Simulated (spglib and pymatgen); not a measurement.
Space group I4/mcm (No. 140); a = b = 7.350 Å, c = 5.691 Å, α = β = γ = 90.00°

```csv
atom,site,symmetry,x,y,z
Tl,8h,m.2m,0.1546,0.3454,0.0000
Au,4a,422,0.0000,0.0000,0.2500
```

The cell is strained by +2 % along [010]; perpendicular directions and fractional coordinates are kept.

### Question
Give the symmetry of the changed crystal and its independent sites.

### Answer
Orthorhombic, point group mmm (order 8, from 16), Pearson symbol oI12. (No energy is implied.) Sites in one of the equivalent settings:

Space group Ibam (No. 72); a = 7.350 Å, b = 7.497 Å, c = 5.691 Å, α = 90.00°, β = 90.00°, γ = 90.00°

| atom | site | symmetry | x | y | z |
|---|---|---|---|---|---|
| Tl | 8j | ..m | 0.1546 | 0.3454 | 0.0000 |
| Au | 4a | 222 | 0.0000 | 0.0000 | 0.2500 |

Coordinates from mp-30571 of the Materials Project (computed, not measured). Worked out with spglib and pymatgen to 0.01 Å.
